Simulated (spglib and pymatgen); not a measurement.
```cif
data_Ga2S4Zn
_chemical_formula_sum 'Zn1 Ga2 S4'
_space_group_name_H-M_alt 'P-42m'
_space_group_IT_number 111
_space_group_name_Hall 'P -4 2'
_cell_length_a 5.19452
_cell_length_b 5.19452
_cell_length_c 5.36869
_cell_angle_alpha 90.000
_cell_angle_beta 90.000
_cell_angle_gamma 90.000
loop_
_atom_site_label
_atom_site_type_symbol
_atom_site_symmetry_multiplicity
_atom_site_Wyckoff_symbol
_atom_site_fract_x
_atom_site_fract_y
_atom_site_fract_z
_atom_site_occupancy
Zn1 Zn 1 a 0.00000 0.00000 0.00000 1
Ga1 Ga 2 f 0.00000 0.50000 0.50000 1
S1 S 4 n 0.26233 0.26233 0.24476 1
```

**Question.** What layers does a cut along (100) meet, and what is the surface unit cell?

**Answer.** Surface mesh 5.195 Å × 5.369 Å, angle 90.0°, area 27.89 Å². The stacking repeats (up to a lateral shift) every 5.195 Å. Layers (atoms within 0.1 Å grouped), per mesh:

```
layer  height (Å)  atoms  gap to next (Å)
-----  ----------  -----  ---------------
1            0.00  Ga Zn             1.36
2            1.36     S2             1.23
3            2.60     Ga             1.23
4            3.83     S2             1.36
```

The structure is the DFT-relaxed one (GGA, GGA+U or r2SCAN) of Materials Project entry mp-1078049. (spglib and pymatgen; tolerance 0.01 Å.)
